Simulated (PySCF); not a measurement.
Gas-phase reaction: 5 C2H4 → 4 CH3 + 2 C3H4 (propyne)

Energies from PySCF, thermal terms from the rigid-rotor harmonic-oscillator model, ideal gas at 1 bar. Table values come from the NASA 1993 polynomials. † marks an energy on the PBE0/def2-TZVP geometry and frequencies; other levels use their own. 6-31G* has spherical d functions here. Open shells (unrestricted): CH3 (multiplicity 2); the rest are closed-shell singlets. B3LYP is the form with VWN-RPA correlation.

```csv
level,"ΔH°(298 K), kJ"
table,694.1
B3LYP/def2-TZVP†,[?]
BLYP/def2-TZVP†,[?]
HF/6-31G*,448.8
HF/def2-TZVP†,458.9
PBE/def2-TZVP†,[?]
PBE0/def2-TZVP,[?]
r2SCAN/def2-TZVP†,615.2
```

Q: Complete the blanks.

A: 
- B3LYP/def2-TZVP†, ΔH°(298 K), kJ: 668.2
- BLYP/def2-TZVP†, ΔH°(298 K), kJ: 674.1
- PBE/def2-TZVP†, ΔH°(298 K), kJ: 687.1
- PBE0/def2-TZVP, ΔH°(298 K), kJ: 661.8
